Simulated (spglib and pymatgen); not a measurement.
The cell below is in an arbitrary setting: basis, origin, orientation and order of atoms are not standard.

```xyz
18
Lattice="8.2633 -3.8579 2.7283 3.6993 1.2992 7.2383 0.8047 -6.9330 4.3650" Properties=species:S:1:pos:R:3 pbc="T T T"
Ga     8.8156    -5.8181     6.0432
Ga     6.9359    -6.7061    10.4807
Ho     9.4407    -7.0490     8.9397
Ho     6.8761    -0.9474     8.7297
Ho     5.5463    -6.3508     4.5518
Ho     4.0132    -2.8770     8.1418
Ho     3.8216    -1.4276     4.8064
Ho     9.0540    -3.6021     8.4546
Ho     6.1911    -5.5318     7.8668
Ho     2.5777    -4.9649     3.5717
Ho     2.8924    -6.0645     7.0292
Ho     6.7901    -2.8135     5.7865
Ho    11.8898    -3.2881    10.3850
Ho     7.2801    -8.6469     6.6938
Ni     9.8305    -8.0575    11.4364
Ni     4.2267    -4.1052     5.7585
Ni     5.1412    -3.6732     3.5996
Ni     4.0414    -5.3547     9.5250
```

Question: What is the symmetry of this crystal? Give space group, standard cell and sites.

Answer: Orthorhombic, point group mmm, Pearson symbol oI36; the primitive cell holds 18 atoms. Sites, in one of the equivalent choices of origin:

Space group Immm (No. 71); a = 9.1872 Å, b = 9.5189 Å, c = 9.8006 Å, α = β = γ = 90.00°

```csv
atom,site,symmetry,x,y,z
Ho,8l,m..,0.0000,0.1966,0.2341
Ho,8n,..m,0.2852,0.1796,0.0000
Ho,8m,.m.,0.3064,0.0000,0.3275
Ga,2c,mmm,0.0000,0.0000,0.5000
Ga,2a,mmm,0.0000,0.0000,0.0000
Ni,4g,m2m,0.0000,0.3503,0.0000
Ni,4j,mm2,0.5000,0.0000,0.1216
```

Coordinates from mp-1189374 of the Materials Project (computed, not measured). (spglib and pymatgen; tolerance 0.01 Å.)
